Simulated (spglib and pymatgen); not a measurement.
# CsAg₃Te₂ in C2/m

Space group C2/m (No. 12); a = 17.694 Å, b = 4.641 Å, c = 9.574 Å, α = 90.00°, β = 111.44°, γ = 90.00°

| atom | site | symmetry | x | y | z |
|---|---|---|---|---|---|
| Cs | 4i | m | 0.1368 | 0.0000 | 0.0484 |
| Ag | 4i | m | 0.4149 | 0.0000 | 0.3825 |
| Ag | 4i | m | 0.0606 | 0.0000 | 0.4117 |
| Ag | 4i | m | 0.3090 | 0.0000 | 0.5456 |
| Te | 4i | m | 0.1966 | 0.0000 | 0.6861 |
| Te | 4i | m | 0.0228 | 0.5000 | 0.2343 |

### Question
Do the factor-group analysis of the Γ-point phonons.

### Answer
Point group 2/m, 12 atoms in the primitive cell, 36 modes. Γ = 12Ag + 6Bg + 6Au + 12Bu. Acoustic: Au + 2Bu. IR active: 5Au + 10Bu. Raman active: 12Ag + 6Bg. Silent: none. (Labels as in phonopy's character tables, standard setting.)

Coordinates from mp-1213692 of the Materials Project (computed, not measured). (spglib and pymatgen; tolerance 0.01 Å.)
